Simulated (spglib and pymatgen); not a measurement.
The cell below is in an arbitrary setting: basis, origin, orientation and order of atoms are not standard.

```
CELL_PARAMETERS angstrom
     14.86489     5.94356    -1.92421
     -3.13041    -6.23287    -4.99286
      4.96921     4.71924    -5.26711
ATOMIC_POSITIONS crystal
  Ag 0.33980 0.55341 0.46707
  K  0.67330 0.86721 0.41337
  K  0.32010 0.86721 0.20697
  Nb 0.48870 0.36061 0.85667
  Nb 0.69160 0.44321 0.96667
  Nb 0.99810 0.36061 0.27027
  Nb 0.80650 0.87541 0.65477
  Nb 0.87780 0.44321 0.07767
  Nb 0.19510 0.87541 0.95737
  O  0.42700 0.43361 0.75207
  O  0.34580 0.08381 0.93877
  O  0.13280 0.43361 0.30187
  O  0.40300 0.88321 0.54567
  O  0.63300 0.66601 0.74217
  O  0.69050 0.40941 0.46257
  O  0.07920 0.43801 0.66727
  O  0.60640 0.88321 0.05867
  O  0.86420 0.08381 0.46497
  O  0.76690 0.69681 0.85207
  O  0.71540 0.14301 0.17067
  O  0.48500 0.43801 0.38227
  O  0.81750 0.50881 0.98937
  O  0.96850 0.11081 0.62127
  O  0.05610 0.69681 0.93867
  O  0.28370 0.36081 0.25507
  O  0.91070 0.31541 0.18857
  O  0.20330 0.36081 0.87167
  O  0.53090 0.31541 0.98357
  O  0.84510 0.40941 0.61557
  O  0.26850 0.11081 0.75547
  O  0.55380 0.14301 0.17387
  O  0.99670 0.86721 0.31017
  O  0.15920 0.66601 0.07937
  P  0.34550 0.33121 0.69297
  P  0.57310 0.02001 0.23377
  P  0.11190 0.33121 0.46337
```

### Question
Find the space group, the conventional cell and the occupied Wyckoff positions.

### Answer
Monoclinic, point group 2, Pearson symbol mS72; the primitive cell holds 36 atoms. Sites, in one of the equivalent choices of origin:

Space group C2 (No. 5); a = 10.517 Å, b = 13.554 Å, c = 8.643 Å, α = 90.00°, β = 114.26°, γ = 90.00°

```csv
atom,site,symmetry,x,y,z
K,4c,1,0.1766,0.3466,0.2202
Nb,4c,1,0.0931,0.0586,0.3514
Nb,4c,1,0.2547,0.0999,0.0385
Nb,4c,1,0.1943,0.8425,0.1544
Ag,2b,2,0.5000,0.0035,0.5000
P,4c,1,0.1168,0.6146,0.2684
P,2b,2,0.5000,0.7702,0.5000
O,4c,1,0.2408,0.7383,0.0223
O,4c,1,0.0773,0.0755,0.8462
O,4c,1,0.1500,0.7248,0.2829
O,2a,2,0.0000,0.8466,0.0000
O,4c,1,0.1899,0.1225,0.2076
O,4c,1,0.1471,0.5634,0.1278
O,4c,1,0.2971,0.0612,0.5604
O,4c,1,0.4598,0.0998,0.2319
O,4c,1,0.1446,0.9318,0.3121
O,4c,1,0.2631,0.9472,0.0683
O,4c,1,0.1017,0.3386,0.6418
O,4c,1,0.0808,0.2087,0.4208
O,2b,2,0.5000,0.5258,0.5000
```

Structure: Materials Project mp-686747, relaxed with DFT. Worked out with spglib and pymatgen to 0.01 Å.
